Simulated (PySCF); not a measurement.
Gas-phase reaction: 4 PO2 ⇌ P4 + 4 O2

Energies from PySCF, thermal terms from the rigid-rotor harmonic-oscillator model, ideal gas at 1 bar. Table values come from the NASA 1993 polynomials. After a fit of one offset per element over all species, the range-separated, M06-2X, PBE0/def2-QZVP and CCSD(T)/def2-TZVPP enthalpies, where run, lie to one side of the table for PO2 (+39 kJ/mol): a fault of the table's entry, another state or a shared error of the levels is possible; this was not checked at source. † marks an energy on the PBE0/def2-TZVP geometry and frequencies; other levels use their own. CCSD(T) freezes the core. 6-31G* has spherical d functions here. Open shells (unrestricted): PO2 (multiplicity 2), O2 (multiplicity 3); the rest are closed-shell singlets. B3LYP is the form with VWN-RPA correlation. For this reaction the table lies outside the span of B3LYP, CCSD(T), M06-2X, MP2, PBE0, r2SCAN, ωB97M-V, ωB97X-V in their largest bases here; which side is off was not settled. CCSD(T) isn't extrapolated to the basis-set limit. The table's entry may be an old estimate for PO2, P4 (not checked at source).

```csv
level,"ΔH°(298 K), kJ"
table,1317.0
B3LYP/6-31G*,___
BLYP/def2-TZVP†,1207.2
CCSD(T)/def2-TZVPP†,___
HF/6-31G*,763.6
M06-2X/def2-TZVP†,1081.7
PBE0/def2-SVP†,___
r2SCAN/def2-TZVP†,1122.4
LDA/def2-TZVP†,___
```

Problem. Fill in the missing entries.

Solution. 
- B3LYP/6-31G*, ΔH°(298 K), kJ: 947.5
- CCSD(T)/def2-TZVPP†, ΔH°(298 K), kJ: 1164.9
- PBE0/def2-SVP†, ΔH°(298 K), kJ: 743.1
- LDA/def2-TZVP†, ΔH°(298 K), kJ: 1185.7
